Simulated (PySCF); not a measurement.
Gas-phase reaction: 4 InF + O₂ ⇌ 2 In₂O + 4 F

Method: PySCF energies (xtb for GFN2) plus ideal-gas RRHO corrections (1 bar). † marks an energy on the PBE0/def2-TZVP geometry and frequencies; other levels use their own. CCSD(T) freezes the core. Open shells (unrestricted): O₂ (multiplicity 3), F (multiplicity 2); the rest are closed-shell singlets. GFN2 has no spin-polarisation term. Spin-orbit splitting is ignored; it lowers the true energy and changes the entropy of F. B3LYP is the form with VWN-RPA correlation. In: scalar-relativistic def2 core potential, no spin-orbit coupling. CCSD(T) isn't extrapolated to the basis-set limit. Warning, large T1 diagnostic: In₂O (CCSD(T)/def2-TZVPP†).

| level | ΔH°(298 K), kJ |
|---|---|
| B3LYP/def2-TZVP† | [?] |
| CCSD(T)/def2-SVP† | 984 |
| CCSD(T)/def2-TZVPP† | 1041 |
| GFN2-xTB | 1100 |
| HF/def2-TZVP† | [?] |
| PBE/def2-TZVP† | [?] |
| PBE0/def2-QZVP† | 1116 |
| r2SCAN/def2-TZVP† | [?] |
| LDA/def2-TZVP† | 1384 |

Task: Some entries are withheld; supply them.

Result: 
- B3LYP/def2-TZVP†, ΔH°(298 K), kJ: 1130
- HF/def2-TZVP†, ΔH°(298 K), kJ: 685
- PBE/def2-TZVP†, ΔH°(298 K), kJ: 1217
- r2SCAN/def2-TZVP†, ΔH°(298 K), kJ: 1130
